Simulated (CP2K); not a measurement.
Worked example: self-consistent single point of LuIn3 (P1, 4 atoms in the cell) in CP2K.

Computed with PBEsol, GPW, TZVP-MOLOPT-SR-GTH basis, GTH-PBE potentials (GTH_POTENTIALS) (CP2K).

The change in words: atoms moved at random. Reference geometry:
```
CELL_PARAMETERS angstrom
      4.57392     0.00000     0.00000
      0.00000     4.57392     0.00000
      0.00000     0.00000     4.57392
ATOMIC_POSITIONS crystal
  Lu 0.00000 0.00000 0.00000
  In 0.50000 0.00000 0.50000
  In 0.00000 0.50000 0.50000
  In 0.50000 0.50000 0.00000
```

Reference input (self-consistent single point, DFT PBEsol, GPW, TZVP-MOLOPT-SR-GTH basis, GTH-PBE potentials (GTH_POTENTIALS)): CUTOFF = 500 Ry; REL_CUTOFF = 60 Ry; SMEAR/METHOD = FERMI_DIRAC; ELECTRONIC_TEMPERATURE = 580.23 K; KPOINTS/SCHEME = MONKHORST-PACK 6 6 6; GAMMA_CENTERED = T; XC_FUNCTIONAL = PBE:PBESOL; Lu/BASIS_SET = TZVP-MOLOPT-SR-GTH-q25; Lu/POTENTIAL = GTH-PBE-q25; In/BASIS_SET = TZVP-MOLOPT-SR-GTH-q13; In/POTENTIAL = GTH-PBE-q13; METHOD = GPW. This run's input differs from it in these lines:

```diff
@@ -74,6 +74,6 @@
       SCALED
-      Lu       0.00000000     0.00000000     0.00000000
-      In       0.50000000     0.00000000     0.50000000
-      In       0.00000000     0.50000000     0.50000000
-      In       0.50000000     0.50000000     0.00000000
+      Lu      -0.00062500     0.00350700     0.00011900
+      In       0.51364800    -0.00015200     0.49867600
+      In      -0.01318400     0.50311600     0.49195900
+      In       0.50016000     0.49352900     0.00924600
     &END COORD
```

Log, with long lists cut:

```
 SCF WAVEFUNCTION OPTIMIZATION

  Step     Update method      Time    Convergence         Total energy    Change
     1 NoMix/Diag. 0.20E+00      -     2.43989852      -431.6467524467 -4.32E+02
     2 Broy./Diag. 0.20E+00      -     0.05178164      -432.6750533309 -1.03E+00
     3 Broy./Diag. 0.20E+00      -     0.12868462      -431.7515487450  9.24E-01
     4 Broy./Diag. 0.20E+00      -     0.05731077      -431.0335739413  7.18E-01
     5 Broy./Diag. 0.20E+00      -     0.02326541      -431.0936334478 -6.01E-02
     6 Broy./Diag. 0.20E+00      -     0.00944356      -431.1608312361 -6.72E-02
   [... 4 lines left out ...]
    11 Broy./Diag. 0.20E+00      -     0.00002503      -431.1622498252  1.79E-04
    12 Broy./Diag. 0.20E+00      -     0.00000309      -431.1621981420  5.17E-05
    13 Broy./Diag. 0.20E+00      -     0.00000797      -431.1622063793 -8.24E-06
    14 Broy./Diag. 0.20E+00      -     0.00000031      -431.1622121287 -5.75E-06
  *** SCF run converged in    14 steps ***

  Overlap energy of the core charge distribution:               0.00000000000030
  Self energy of the core charge distribution:               -625.23186625890071
  Core Hamiltonian energy:                                    183.89798550822636
  Hartree energy:                                              55.18957424653287
  Exchange-correlation energy:                                -45.01741319520927
  Electronic entropic energy:                                  -0.00049242963581
  Fermi energy:                                                 0.30974736522309

  Total energy:                                              -431.16221212866429
  Total energy (extrapolated to T->0):                       -431.16196591384636

                     Mulliken Population Analysis

   [... lines left out ...]

 STRESS| Analytical stress tensor [bar]
 STRESS|                        x                   y                   z
 STRESS|      x       -1.31806412168E+04  -1.41950880088E+02   8.92791276810E+02
 STRESS|      y       -1.41950880088E+02  -1.31743559046E+04  -8.81042059906E+01
 STRESS|      z        8.92791276810E+02  -8.81042059906E+01  -1.39033048849E+04
 STRESS| 1/3 Trace                                            -1.34194340021E+04
```

The run converged in 14 iterations. Against the reference run the free energy goes up by 8.3 meV/atom, the pressure goes from -1.55 to -1.34 GPa and the largest force goes from 0.000 to 0.379 eV/Å.

The starting cell comes from a database of computed structures (which also holds hypothetical and non-ambient phases and stackings), without a prior relaxation at this level. For this run, on top of that: atoms moved at random. Values carry the incompleteness of an atom-centred basis. The potentials were made for another functional than the one used.

Cost on one core of a shared machine: roughly 3 min.
